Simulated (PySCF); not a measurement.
Gas-phase reaction: 2 SiOCl2 ⇌ 2 SiCl + O2 + 2 Cl

Computed with PySCF (xtb for GFN2) and rigid-rotor harmonic-oscillator thermochemistry at 1 bar. † marks an energy on the PBE0/def2-TZVP geometry and frequencies; other levels use their own. CCSD(T) freezes the core. Open shells (unrestricted): SiCl (multiplicity 2, electronic degeneracy 4), O2 (multiplicity 3), Cl (multiplicity 2, electronic degeneracy 6); the rest are closed-shell singlets. GFN2 has no spin-polarisation term. Spin-orbit splitting is ignored; it lowers the true energy and changes the entropy of SiCl, Cl. B3LYP is the form with VWN-RPA correlation. SiOCl2: computed as isolated molecules; such fragments, hydroxides, amides, oligomers or adducts are transient or little studied in the gas. CCSD(T) isn't extrapolated to the basis-set limit; its ΔH°(298 K) is 1255.8 kJ in def2-SVP and 1407.0 kJ in def2-TZVPP. The harmonic model lacks anharmonicity and excited electronic states, which grow with temperature; levels with a mode under 35 cm⁻¹ are left out.

ΔH° and ΔS° at 298 K: B3LYP/def2-TZVP† 1354 kJ, 416 J/K; BLYP/def2-TZVP† 1337 kJ, 416 J/K; CCSD(T)/def2-TZVPP† 1407 kJ, 416 J/K; GFN2-xTB 1887 kJ, 412 J/K; HF/def2-TZVP† 1077 kJ, 416 J/K; M06-2X/def2-TZVP† 1426 kJ, 416 J/K.

Task: With the heat capacities included, give log10 K (1 bar) at 600, 800, 1200, 1400, 2000 K from B3LYP/def2-TZVP†, BLYP/def2-TZVP†, CCSD(T)/def2-TZVPP†, GFN2-xTB, HF/def2-TZVP†, M06-2X/def2-TZVP†.

Result: 
```json
[
 {"T (K)": "600", "B3LYP/def2-TZVP†": "-96.1", "BLYP/def2-TZVP†": "-94.6", "CCSD(T)/def2-TZVPP†": "-100.8", "GFN2-xTB": "-142.7", "HF/def2-TZVP†": "-72.0", "M06-2X/def2-TZVP†": "-102.4"},
 {"T (K)": "800", "B3LYP/def2-TZVP†": "-66.7", "BLYP/def2-TZVP†": "-65.6", "CCSD(T)/def2-TZVPP†": "-70.1", "GFN2-xTB": "-101.7", "HF/def2-TZVP†": "-48.6", "M06-2X/def2-TZVP†": "-71.4"},
 {"T (K)": "1200", "B3LYP/def2-TZVP†": "-37.3", "BLYP/def2-TZVP†": "-36.5", "CCSD(T)/def2-TZVPP†": "-39.6", "GFN2-xTB": "-60.6", "HF/def2-TZVP†": "-25.2", "M06-2X/def2-TZVP†": "-40.4"},
 {"T (K)": "1400", "B3LYP/def2-TZVP†": "-28.9", "BLYP/def2-TZVP†": "-28.3", "CCSD(T)/def2-TZVPP†": "-30.9", "GFN2-xTB": "-48.9", "HF/def2-TZVP†": "-18.6", "M06-2X/def2-TZVP†": "-31.6"},
 {"T (K)": "2000", "B3LYP/def2-TZVP†": "-13.9", "BLYP/def2-TZVP†": "-13.4", "CCSD(T)/def2-TZVPP†": "-15.2", "GFN2-xTB": "-27.9", "HF/def2-TZVP†": "-6.6", "M06-2X/def2-TZVP†": "-15.7"}
]
```
